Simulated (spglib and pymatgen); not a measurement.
AlV₃: cubic, a = 4.7896 Å, b = 4.7896 Å, c = 4.7896 Å, α = 90.00°, β = 90.00°, γ = 90.00°.

Problem. Compute d for (3 -2 3) and (3 0 -1) and their interplanar angle.

Solution. d(3 -2 3) = 1.021 Å, d(3 0 -1) = 1.515 Å, angle between normals 66.1°; both lie in the zone [163].

Problem. Compute d for (301) and (3 -2 3) and their interplanar angle.

Solution. d(301) = 1.515 Å, d(3 -2 3) = 1.021 Å, angle between normals 36.0°; both lie in the zone [1 -3 -3].

Problem. Compute d for (2 -1 3) and (-1 1 2) and their interplanar angle.

Solution. d(2 -1 3) = 1.280 Å, d(-1 1 2) = 1.955 Å, angle between normals 70.9°; both lie in the zone [-5 -7 1].

The structure is the DFT-relaxed one (GGA, GGA+U or r2SCAN) of Materials Project entry mp-1387. Analysis: spglib and pymatgen, 0.01 Å.
